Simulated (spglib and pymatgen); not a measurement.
Film: HoBi2IO4, P4/mmm (No. 123), a = b = 3.9374 Å, c = 9.6870 Å, α = β = γ = 90.00°.

Substrate: Si, Fd-3m, origin choice 1 (No. 227), a = b = c = 5.4437 Å, α = β = γ = 90.00°; face (001).

Problem. How well do low-index faces of HoBi2IO4 match Si (001)? Give a small common cell within about 3 % in length and 1 % in angle.

Solution. One answer among several that fit: lattice matching after Zur and McGill, cells up to 250 Å², about 3 % in length and 1 % in angle, strain as put on the film; geometry alone, chemistry at the interface ignored.

| film face | film meshes | substrate meshes | area (Å²) | side 1 (Å) | side 2 (Å) | angle (°) | strain 1 (%) | strain 2 (%) |
|---|---|---|---|---|---|---|---|---|
| (001) | 1 | 1 | 14.8 | 3.85 | 3.85 | 90.0 | -2.2 | -2.2 |
| (100) | 2 | 5 | 74.1 | 3.85 | 19.25 | 90.0 | -2.2 | -0.7 |
| (110) | 4 | 14 | 207.4 | 5.44 | 38.11 | 90.0 | -2.2 | -1.7 |
| (101) | 3 | 8 | 118.5 | 3.85 | 30.79 | 90.0 | -2.2 | -1.8 |

Si: The structure is the DFT-relaxed one (GGA, GGA+U or r2SCAN) of Materials Project entry mp-149.

Structure: Materials Project mp-551101, relaxed with DFT. Analysis: spglib and pymatgen, 0.01 Å.
